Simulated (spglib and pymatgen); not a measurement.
## Sm2Ga3Cu: one structure

```
CELL_PARAMETERS angstrom
      4.37765     0.00000     0.00000
     -2.18882     3.79116     0.00000
      0.00000     0.00000     7.49562
ATOMIC_POSITIONS crystal
  Sm 0.33333 0.66667 0.73152
  Sm 0.33333 0.66667 0.26300
  Ga 0.66667 0.33333 0.48102
  Ga 0.66667 0.33333 0.04138
  Ga 0.00000 0.00000 0.95600
  Cu 0.00000 0.00000 0.52707
```

Write the same structure as an XYZ file.


```xyz
6
Lattice="4.3776 0.0000 0.0000 -2.1888 3.7912 0.0000 0.0000 0.0000 7.4956" Properties=species:S:1:pos:R:3 pbc="T T T"
Sm     0.0000     2.5274     5.4832
Sm     0.0000     2.5274     1.9713
Ga     2.1888     1.2637     3.6055
Ga     2.1888     1.2637     0.3102
Ga     0.0000     0.0000     7.1658
Cu     0.0000     0.0000     3.9507
```

The structure is the DFT-relaxed one (GGA, GGA+U or r2SCAN) of Materials Project entry mp-1219195. (spglib and pymatgen; tolerance 0.01 Å.)
